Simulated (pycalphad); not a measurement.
Source of the numbers: pycalphad with the COST 507 light-alloy database (1999); pressure 1 atm. These are 1990s assessments: newer ones move some temperatures and phases. The system is extrapolated from its subsystems; higher-order compounds may be missing. Phase fractions are per mole of atoms.

Question: Give the equilibrium state of Al-5.87Fe-1.4Cu (at.%) at 337 °C.

Answer: FCC_A1, fraction 0.715, with <0.01 Fe, 0.32 Cu at.%; AL13FE4, fraction 0.249, with 23.6 Fe, no Cu at.%; ALCU_THETA, fraction 0.035, with no Fe, 33.0 Cu at.%.

Question: Give the equilibrium state of Al-5.87Fe-1.4Cu (at.%) at 657 °C.

Answer: LIQUID, fraction 0.777, with 0.75 Fe, 1.8 Cu at.%; AL13FE4, fraction 0.223, with 23.7 Fe, no Cu at.%.

Database names, with the compositions (at.%) that they take in these runs: AL13FE4: Al 76 Fe 24; ALCU_THETA: Al 67 Cu 32. FCC_A1 is fcc. An entry "none" or "no" means that the model of the phase leaves that element out.
